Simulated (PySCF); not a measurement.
Gas-phase reaction: H2O + CH3OH = HCOOH + 4 H

Computed with PySCF and rigid-rotor harmonic-oscillator thermochemistry at 1 bar. Table values come from the NASA 1993 polynomials. † marks an energy on the PBE0/def2-TZVP geometry and frequencies; other levels use their own. Open shells (unrestricted): H (multiplicity 2); the rest are closed-shell singlets. B3LYP is the form with VWN-RPA correlation. For this reaction the table lies outside the span of B3LYP, CCSD(T), M06-2X, MP2, PBE0, r2SCAN, ωB97M-V, ωB97X-V in their largest bases here; which side is off was not settled. The harmonic model lacks anharmonicity and excited electronic states, which grow with temperature; levels with a mode under 35 cm⁻¹ are left out. Internal rotation in CH3OH, HCOOH is treated as a harmonic vibration of one conformer, which makes the entropy rough.

| level | ΔH°(298 K), kJ | minus table | ΔG°(1000 K), kJ |
|---|---|---|---|
| table | 936.2 | - | 631.3 |
| B3LYP/def2-TZVP† | 913.6 | -22.6 | 610.2 |
| BLYP/def2-TZVP† | 885.3 | -50.9 | 581.8 |
| M06-2X/def2-TZVP† | 908.2 | -28.0 | 604.7 |
| PBE/def2-SVP | 825.6 | -110.6 | 522.0 |
| PBE0/def2-SVP† | 851.0 | -85.2 | 547.5 |
| r2SCAN/def2-TZVP† | 890.1 | -46.1 | 586.7 |
| ωB97X-V/def2-TZVP† | 903.8 | -32.4 | 600.3 |
